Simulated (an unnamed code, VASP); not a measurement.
# HfBr2 (2H-HfBr2 5 layers, 2H (AA')): VASP beside the unnamed code, part 2 of 2

Wanted: the spread between two codes on one cell, functional and k mesh. Of the first pair: The structure shown is the start of the unnamed-code relaxation below; VASP solves that cell, so the two are compared at the walk's first step.

VASP 6.6.1 and the unnamed code.

So far: Set-up; the unnamed code: relaxation, PBE with D3(BJ).

### 3. VASP: single point, PBE with D3(BJ), start cell, pair 1

Level of this step: PBE with D3(BJ); plane waves and PAW (Br, Hf_pv) (VASP).

The same cell, functional, mesh and smearing now go to VASP, with its own data sets.

Lines of VASP's logs that name or quote its potential files are left out.

Input file INCAR:

```
SYSTEM = HfBr2
PREC = Accurate
ENCUT = 400
EDIFF = 1E-06
NELM = 120
ISMEAR = -1
SIGMA = 0.05
LREAL = .FALSE.
ALGO = Normal
GGA = PE
IVDW = 12
NBANDS = 75
LASPH = .TRUE.
LORBIT = 11
LWAVE = .FALSE.
LCHARG = .FALSE.
ISIF = 2
LDIPOL = .TRUE.
IDIPOL = 3
DIPOL = 0.5 0.5 0.5
LVHAR = .TRUE.
GGA_COMPAT = .FALSE.
EFERMI = MIDGAP
NELMDL = -8
KPAR = 4
```

Input file POSCAR:

```
HfBr2
1.0
    3.7983000000      0.0000000000      0.0000000000
   -1.8991500000      3.2894240000      0.0000000000
    0.0000000000      0.0000000000     94.0076950000
Br Hf
10 5
Direct
    0.3333334347      0.6666668693      0.3324195961
    0.3333334347      0.6666668693      0.3722199443
    0.0000000000      0.0000000000      0.4062597110
    0.0000000000      0.0000000000      0.4460600592
    0.3333334347      0.6666668693      0.4800998259
    0.3333334347      0.6666668693      0.5199001741
    0.0000000000      0.0000000000      0.5539399408
    0.0000000000      0.0000000000      0.5937402890
    0.3333334347      0.6666668693      0.6277800557
    0.3333334347      0.6666668693      0.6675804039
    0.0000000000      0.0000000000      0.3523197755
    0.3333334347      0.6666668693      0.4261598904
    0.0000000000      0.0000000000      0.5000000053
    0.3333334347      0.6666668693      0.5738401202
    0.0000000000      0.0000000000      0.6476802351
```

Input file KPOINTS:

```
Automatic mesh
0
Gamma
12 12 1
0 0 0
```

PAW data sets: Br and Hf_pv (PBE family, release 64).

Launch:

```bash
> mpirun -np 4 vasp_std
```

Numbers of over 12 decimals in the logs are rounded to 6 here.

The program printed:

```text
[banner, memory and clock lines left out]
running    4 mpi-ranks, on    1 nodes
 distrk:  each k-point on    1 cores,    4 groups
 distr:  one band on    1 cores,    1 groups

 POSCAR found type information on POSCAR BrHf
 POSCAR found :  2 types and      15 ions
 LDA part: xc-table for (Slater+PW92), standard interpolation
|                                                                             |
|           W    W    AA    RRRRR   N    N  II  N    N   GGGG   !!!           |
|           W    W   A  A   R    R  NN   N  II  NN   N  G    G  !!!           |
|           W    W  A    A  R    R  N N  N  II  N N  N  G       !!!           |
|           W WW W  AAAAAA  RRRRR   N  N N  II  N  N N  G  GGG   !            |
|           WW  WW  A    A  R   R   N   NN  II  N   NN  G    G                |
|           W    W  A    A  R    R  N    N  II  N    N   GGGG   !!!           |
|                                                                             |
|     One of the lattice vectors is very long (>50 A), but AMIN is rather     |
|     large. This can spoil convergence since charge sloshing might occur     |
|     along the long lattice vector. If problems with convergence are         |
|     observed, try to decrease AMIN to a smaller value (e.g. 0.01).          |
|     Note: This warning only applies if the self-consistency cycle is        |
|     used.                                                                   |
|                                                                             |

 POSCAR, INCAR and KPOINTS ok, starting setup
 FFT: planning ... GRIDC
 FFT: planning ... GRID_SOFT
 FFT: planning ... GRID
 WAVECAR not read
 entering main loop
       N       E                     dE             d eps       ncg     rms          rms(c)
DAV:   1     0.847147618361E+03    0.84715E+03   -0.44628E+04  3506   0.997E+02
DAV:   2     0.447069080632E+02   -0.80244E+03   -0.78513E+03  3934   0.234E+02
DAV:   3    -0.791114645801E+02   -0.12382E+03   -0.12307E+03  3305   0.845E+01
DAV:   4    -0.836933962927E+02   -0.45819E+01   -0.45588E+01  3596   0.189E+01
DAV:   5    -0.838626045375E+02   -0.16921E+00   -0.16882E+00  4180   0.302E+00
DAV:   6    -0.838652376760E+02   -0.26331E-02   -0.26233E-02  3788   0.404E-01
DAV:   7    -0.838653763945E+02   -0.13872E-03   -0.13805E-03  4172   0.724E-02
DAV:   8    -0.838653831903E+02   -0.67958E-05   -0.67503E-05  3596   0.126E-02    0.639E+01
DAV:   9    -0.807332152321E+02    0.31322E+01   -0.75614E+00  3366   0.662E+00    0.411E+01
DAV:  10    -0.805081663410E+02    0.22505E+00   -0.47345E+00  3566   0.578E+00    0.376E+00
DAV:  11    -0.803709810415E+02    0.13719E+00   -0.74297E-01  3300   0.233E+00    0.238E+00
DAV:  12    -0.803712242429E+02   -0.24320E-03   -0.38745E-02  3844   0.575E-01    0.615E-01
DAV:  13    -0.803698120330E+02    0.14122E-02   -0.14241E-02  3528   0.292E-01    0.770E-01
DAV:  14    -0.803695639173E+02    0.24812E-03   -0.27513E-03  3572   0.144E-01    0.352E-01
[...]
DAV:  23    -0.803699371252E+02   -0.19816E-04   -0.43356E-07  2364   0.115E-03    0.201E-03
DAV:  24    -0.803699687769E+02   -0.31652E-04   -0.14236E-06  2468   0.165E-03    0.152E-03
DAV:  25    -0.803699762357E+02   -0.74588E-05   -0.12293E-07  2268   0.719E-04    0.612E-04
DAV:  26    -0.803699817540E+02   -0.55183E-05   -0.47845E-08  2092   0.624E-04    0.769E-04
DAV:  27    -0.803699863191E+02   -0.45651E-05   -0.51898E-08  2182   0.465E-04    0.295E-04
DAV:  28    -0.803699884789E+02   -0.21598E-05   -0.12412E-08  2067   0.258E-04    0.280E-04
DAV:  29    -0.803699902194E+02   -0.17405E-05   -0.17273E-08  2139   0.206E-04    0.191E-04
DAV:  30    -0.803699909372E+02   -0.71779E-06    0.33042E-09  2019   0.157E-04
   1 F= -.84342905E+02 E0= -.84342741E+02  d E =-.327223E-03
```

Hardware: 4 MPI ranks of Intel Xeon Platinum 8375C at 2.90GHz (Ice Lake), shared host.

OUTCAR, selected parts (step 3):

```text
ion  position               nearest neighbor table
   1  0.333  0.667  0.332-  11 2.88  11 2.88  11 2.88
   2  0.333  0.667  0.372-  11 2.88  11 2.88  11 2.88
   3  0.000  0.000  0.406-  12 2.88  12 2.88  12 2.88
   4  0.000  0.000  0.446-  12 2.88  12 2.88  12 2.88
   5  0.333  0.667  0.480-  13 2.88  13 2.88  13 2.88
   6  0.333  0.667  0.520-  13 2.88  13 2.88  13 2.88
   7  0.000  0.000  0.554-  14 2.88  14 2.88  14 2.88
   8  0.000  0.000  0.594-  14 2.88  14 2.88  14 2.88
   9  0.333  0.667  0.628-  15 2.88  15 2.88  15 2.88
  10  0.333  0.667  0.668-  15 2.88  15 2.88  15 2.88
  11  0.000  0.000  0.352-   2 2.88   2 2.88   1 2.88   1 2.88   2 2.88   1 2.88
  12  0.333  0.667  0.426-   4 2.88   4 2.88   3 2.88   3 2.88   4 2.88   3 2.88
  13  0.000  0.000  0.500-   6 2.88   6 2.88   5 2.88   5 2.88   6 2.88   5 2.88
  14  0.333  0.667  0.574-   8 2.88   8 2.88   7 2.88   7 2.88   8 2.88   7 2.88
  15  0.000  0.000  0.648-  10 2.88  10 2.88   9 2.88   9 2.88  10 2.88   9 2.88

  LATTYP: Found a hexagonal cell.
 ALAT       =     3.7983000000
 C/A-ratio  =    24.7499394466

 Subroutine GETGRP returns: Found 12 space group operations
 (whereof 12 operations were pure point group operations)

The static configuration has the point symmetry D_3h.

 Found     19 irreducible k-points:

   k-points           NKPTS =     19   k-points in BZ     NKDIM =     19   number of bands    NBANDS=     75

   dimension x,y,z NGX =    28 NGY =   28 NGZ =  630
   dimension x,y,z NGXF=    56 NGYF=   56 NGZF= 1260

   ENCUT  =  400.0 eV  29.40 Ry    5.42 a.u.   6.19  6.19153.30*2*pi/ulx,y,z

   NELECT =     120.0000    total number of electrons

 k-points in reciprocal lattice and weights: Automatic mesh
   0.00000000  0.00000000  0.00000000       0.007
   0.08333333  0.00000000  0.00000000       0.042
   0.16666667  0.00000000  0.00000000       0.042
   0.25000000  0.00000000  0.00000000       0.042
   0.33333333  0.00000000  0.00000000       0.042
   0.41666667  0.00000000  0.00000000       0.042
   0.50000000  0.00000000  0.00000000       0.021
   0.08333333  0.08333333  0.00000000       0.042
   0.16666667  0.08333333  0.00000000       0.083
[...]
0.33333333  0.25000000  0.00000000       0.083
   0.33333333  0.33333333  0.00000000       0.014

 dipolmoment           0.000000      0.000000     -0.000018 electrons x Angstroem

 average (electrostatic) potential at core
       1 -68.5711       2 -68.5812       3 -68.5809       4 -68.5809       5 -68.5808
       6 -68.5808       7 -68.5809       8 -68.5811       9 -68.5814      10 -68.5713
      11 -45.1426      12 -45.1408      13 -45.1406      14 -45.1409      15 -45.1428

 E-fermi :  -0.6754

 k-point     1 :       0.0000    0.0000    0.0000
  band No.  band energies     occupation
    ...
     56      -1.4781      2.00000
     57      -1.3712      2.00000
     58      -1.2527      1.99998
     59      -1.1737      1.99991
     60      -1.1381      1.99981
     61      -0.4972      0.05511
     62      -0.4381      0.01723
     63      -0.3098      0.00133
     64      -0.1169      0.00003
     65       0.0339      0.00000
    ...

 k-point     2 :       0.0833    0.0000    0.0000
  band No.  band energies     occupation
    ...
     56      -1.4339      2.00000
     57      -1.3639      2.00000
     58      -1.2849      1.99999
     59      -1.2272      1.99997
     60      -1.1970      1.99994
     61      -0.2261      0.00025
     62      -0.1512      0.00006
     63      -0.0500      0.00001
     64      -0.0453      0.00001
     65      -0.0316      0.00001
    ...

 k-point     3 :       0.1667    0.0000    0.0000
  band No.  band energies     occupation
    ...
     56      -1.4170      2.00000
     57      -1.4095      2.00000
     58      -1.4079      2.00000
     59      -1.4045      2.00000
     60      -1.4041      2.00000
     61      -0.0964      0.00002
     62      -0.0453      0.00001
     63       0.0142      0.00000
     64       0.0566      0.00000
     65       0.0762      0.00000
    ...

 Edisp (eV)   -3.97291

  Total     -32.09924   -32.09923   -18.69430     0.00000    -0.00000     0.00000
  in kB     -43.78575   -43.78574   -25.50042     0.00000    -0.00000     0.00000
  external pressure =      -37.69 kB  Pullay stress =        0.00 kB

  energy-cutoff  :      400.00
  volume of cell :     1174.55
      direct lattice vectors                 reciprocal lattice vectors
     3.798300000  0.000000000  0.000000000     0.263275676  0.152002296  0.000000000
    -1.899150000  3.289424000  0.000000000     0.000000000  0.304004592  0.000000000
     0.000000000  0.000000000 94.007695000     0.000000000  0.000000000  0.010637427

 POSITION                                       TOTAL-FORCE (eV/Angst)
 -----------------------------------------------------------------------------------
      0.00000      2.19295     31.25000         0.000000      0.000000      0.948080
      0.00000      2.19295     34.99154         0.000000     -0.000000     -0.966778
      0.00000      0.00000     38.19154         0.000000      0.000000      0.975279
      0.00000      0.00000     41.93308        -0.000000      0.000000     -0.973924
      0.00000      2.19295     45.13308        -0.000000      0.000000      0.974363
      0.00000      2.19295     48.87462        -0.000000      0.000000     -0.974363
      0.00000      0.00000     52.07462        -0.000000      0.000000      0.973924
      0.00000      0.00000     55.81616         0.000000      0.000000     -0.975279
      0.00000      2.19295     59.01616         0.000000     -0.000000      0.966778
      0.00000      2.19295     62.75769         0.000000      0.000000     -0.948080
      0.00000      0.00000     33.12077         0.000000     -0.000000      0.032967
      0.00000      2.19295     40.06231        -0.000000     -0.000000      0.000641
      0.00000      0.00000     47.00385        -0.000000      0.000000      0.000000
      0.00000      2.19295     53.94539        -0.000000     -0.000000     -0.000641
      0.00000      0.00000     60.88693        -0.000000     -0.000000     -0.032967
 -----------------------------------------------------------------------------------
    total drift:                               -0.000002     -0.002961     -0.001946

  FREE ENERGIE OF THE ION-ELECTRON SYSTEM (eV)
  ---------------------------------------------------
  free  energy   TOTEN  =       -84.3429049263 eV

  energy  without entropy=      -84.3425777031  energy(sigma->0) =      -84.34274131

 vacuum level on the upper side and lower side of the slab         2.744         2.744

 total charge
# of ion       s       p       d       tot
------------------------------------------
    1        1.610   3.208   0.027   4.845
    2        1.611   3.207   0.028   4.846
    3        1.611   3.207   0.028   4.846
    4        1.611   3.207   0.028   4.846
    5        1.611   3.207   0.028   4.846
    6        1.611   3.207   0.028   4.846
    7        1.611   3.207   0.028   4.846
    8        1.611   3.207   0.028   4.846
    9        1.611   3.207   0.028   4.846
   10        1.610   3.208   0.027   4.845
   11        0.209   6.218   1.463   7.890
   12        0.209   6.218   1.464   7.891
   13        0.209   6.218   1.464   7.891
   14        0.209   6.218   1.464   7.891
   15        0.209   6.218   1.463   7.890
--------------------------------------------------
tot         17.154  63.157   7.596  87.907

[... 3 further parts left out ...]
```

### 4. Differences

Known differences besides the potentials themselves: the unnamed code cuts the interaction across the vacuum, VASP repeats the sheet with a dipole correction (LDIPOL); the data sets hold 200 valence electrons in the unnamed code (on its default PAW (the set named soft_2) files) and 120 in VASP; the cutoff is 420 eV in the unnamed code and 400 eV in VASP. Total energies have different zeros and are not compared.

Forces on 9 of the 15 atoms, those with the largest forces and the largest differences (eV/Å; atoms numbered as in POSCAR):

```
atom       unnamed x, y, z          VASP x, y, z
 Br1   0.000, 0.000, 0.901   0.000, 0.000, 0.948
 Br2  0.000, 0.000, -0.920  0.000, 0.000, -0.967
 Br3   0.000, 0.000, 0.929   0.000, 0.000, 0.975
 Br4  0.000, 0.000, -0.927  0.000, 0.000, -0.974
 Br5   0.000, 0.000, 0.928   0.000, 0.000, 0.974
 Br6  0.000, 0.000, -0.928  0.000, 0.000, -0.974
 Br7   0.000, 0.000, 0.927   0.000, 0.000, 0.974
 Br8  0.000, 0.000, -0.929  0.000, 0.000, -0.975
Br10  0.000, 0.000, -0.901  0.000, 0.000, -0.948
```

The forces differ by 22 meV/Å r.m.s., which is 4.8 % of the r.m.s. force of 0.456 eV/Å (both taken over all components). Where the cell holds vacuum, a pressure given here is an average over it and none of the material.

### 5. The unnamed code: relaxation, PBE with D3(BJ)

This run makes the geometry at which the two programs are then compared.

The structure compared here is the end of the unnamed-code relaxation.

This is the run of step 2 again, met here at its other cell.

### 6. VASP: single point, PBE with D3(BJ), relaxed cell, pair 2

The same cell, functional, mesh and smearing now go to VASP, with its own data sets.

INCAR is that of step 3.

Input file POSCAR:

```
HfBr2
1.0
    3.4581433856      0.0000000000      0.0000000000
   -1.7290716928      2.9948400218      0.0000000000
    0.0000000000      0.0000000000     94.0076952604
Br Hf
10 5
Direct
    0.3333333333      0.6666666667      0.3334263608
    0.3333333333      0.6666666667      0.3728091870
    0.0000000000      0.0000000000      0.4069484147
    0.0000000000      0.0000000000      0.4462462848
    0.3333333333      0.6666666667      0.4803522534
    0.3333333333      0.6666666667      0.5196477466
    0.0000000000      0.0000000000      0.5537537152
    0.0000000000      0.0000000000      0.5930515853
    0.3333333333      0.6666666667      0.6271908130
    0.3333333333      0.6666666667      0.6665736392
    0.0000000000      0.0000000000      0.3531385106
    0.3333333333      0.6666666667      0.4265978401
    0.0000000000      0.0000000000      0.5000000000
    0.3333333333      0.6666666667      0.5734021599
    0.0000000000      0.0000000000      0.6468614894
```

KPOINTS is that of step 3.

Launch:

```bash
> mpirun -np 4 vasp_std
```

The program printed:

```text
[banner, memory and clock lines left out]
running    4 mpi-ranks, on    1 nodes
[...]
LDA part: xc-table for (Slater+PW92), standard interpolation
 [... a notice as in an earlier step ...]

 POSCAR, INCAR and KPOINTS ok, starting setup
[...]
entering main loop
       N       E                     dE             d eps       ncg     rms          rms(c)
DAV:   1     0.888349722129E+03    0.88835E+03   -0.46436E+04  3498   0.103E+03
DAV:   2     0.316026187272E+02   -0.85675E+03   -0.83888E+03  3913   0.251E+02
DAV:   3    -0.817074437297E+02   -0.11331E+03   -0.11261E+03  3288   0.853E+01
DAV:   4    -0.853637865391E+02   -0.36563E+01   -0.36383E+01  3697   0.175E+01
[...]
DAV:  26    -0.829360278281E+02   -0.25701E-05   -0.21224E-08  2083   0.308E-04    0.473E-04
DAV:  27    -0.829360327639E+02   -0.49358E-05   -0.65664E-08  2147   0.320E-04    0.220E-04
DAV:  28    -0.829360335988E+02   -0.83495E-06   -0.70221E-09  2035   0.160E-04
   1 F= -.87810005E+02 E0= -.87809879E+02  d E =-.251952E-03
```

From OUTCAR (step 6):

```text
 Edisp (eV)   -4.87397

  Total      -0.89381    -0.89381    -1.20219    -0.00000     0.00000     0.00000
  in kB      -1.47088    -1.47088    -1.97835    -0.00000     0.00000     0.00000
  external pressure =       -1.64 kB  Pullay stress =        0.00 kB

 POSITION                                       TOTAL-FORCE (eV/Angst)
 -----------------------------------------------------------------------------------
     -0.00000      1.99656     31.34464        -0.000000     -0.000000      0.055827
     -0.00000      1.99656     35.04693         0.000000     -0.000000     -0.057129
      0.00000      0.00000     38.25628         0.000000     -0.000000      0.056561
      0.00000      0.00000     41.95058         0.000000     -0.000000     -0.055222
     -0.00000      1.99656     45.15681         0.000000     -0.000000      0.055410
     -0.00000      1.99656     48.85089         0.000000      0.000000     -0.055410
      0.00000      0.00000     52.05711         0.000000     -0.000000      0.055222
      0.00000      0.00000     55.75141         0.000000     -0.000000     -0.056561
     -0.00000      1.99656     58.96076        -0.000000      0.000000      0.057129
     -0.00000      1.99656     62.66305        -0.000000      0.000000     -0.055827
      0.00000      0.00000     33.19774        -0.000000      0.000000      0.000166
     -0.00000      1.99656     40.10348        -0.000000      0.000000      0.000264
      0.00000      0.00000     47.00385        -0.000000      0.000000      0.000000
     -0.00000      1.99656     53.90422        -0.000000      0.000000     -0.000264
      0.00000      0.00000     60.80996        -0.000000      0.000000     -0.000166
 -----------------------------------------------------------------------------------
    total drift:                                0.000000     -0.000000     -0.000000

  FREE ENERGIE OF THE ION-ELECTRON SYSTEM (eV)
  ---------------------------------------------------
  free  energy   TOTEN  =       -87.8100051423 eV

  energy  without entropy=      -87.8097531907  energy(sigma->0) =      -87.80987917

[... 1 part as in an earlier step ...]

[... 2 further parts left out ...]
[key lines of the parts left out:]
E-fermi :   0.1054
```

### 7. Comparison

What differs besides the data sets and the points named for the pairs above, as far as they apply: the data sets hold 200 valence electrons in the unnamed code (on its default PAW (the set named soft_2) files) and 120 in VASP. Total energies have different zeros and are not compared.

Both answers:

```
              quantity  unnamed  VASP  difference
gap on the k mesh (eV)   0.588  0.584      +0.003
```

Forces on 7 of the 15 atoms, those with the largest forces and the largest differences (eV/Å; atoms numbered as in POSCAR):

```
atom       unnamed x, y, z          VASP x, y, z
 Br1  0.000, 0.000, -0.001   0.000, 0.000, 0.056
 Br2   0.000, 0.000, 0.000  0.000, 0.000, -0.057
 Br3   0.000, 0.000, 0.000   0.000, 0.000, 0.057
 Br6   0.000, 0.000, 0.002  0.000, 0.000, -0.055
 Br8   0.000, 0.000, 0.000  0.000, 0.000, -0.057
 Br9   0.000, 0.000, 0.000   0.000, 0.000, 0.057
Br10   0.000, 0.000, 0.001  0.000, 0.000, -0.056
```

The forces differ by 27 meV/Å r.m.s., where the r.m.s. force is 0.001 eV/Å in the unnamed code and 0.026 eV/Å in VASP: the atoms lie near their places of rest in the unnamed code, so a percentage would say little (all taken over all components). A gap on the mesh is an upper bound, since the band edges may lie between its points; neither run holds spin-orbit coupling, which can move the band edges of a compound of Hf. Where the cell holds vacuum, a pressure given here is an average over it and none of the material.

### 8. Outcome

- r.m.s. force difference (single point, PBE with D3(BJ), start cell, pair 1): 4.8 % of the r.m.s. force
- r.m.s. force difference (single point, PBE with D3(BJ), relaxed cell, pair 2): 27 meV/Å

What this shows: The r.m.s. force difference is 27 meV/Å (single point, PBE with D3(BJ), relaxed cell, pair 2), beyond the 12 meV/Å picked in this series as the mark of a large difference. The data sets hold unlike numbers of valence electrons (200 in the unnamed code and 120 in VASP), so part of the differences may come from the potentials. What causes the difference of the single point, PBE with D3(BJ), start cell, pair 1 pair stays open here. What causes the difference of the single point, PBE with D3(BJ), relaxed cell, pair 2 pair stays open here. How closely two codes agree says nothing of how well the functional describes the real material.

[Lines on the potential files, build, host, timing and source positions are cut from VASP's logs without a mark.]

[Logs are printed without paths, hosts, clocks, repeated set-up lines and the standing remarks that a program may print on its own settings, such as how far it seeks lower states.]

[Hosts, paths, dates, database ids (printed as entryN), source tags and the programs' standing remarks are cut or masked in the printed files.]

[VASP runs that did not converge can be left out without a line of their own.]
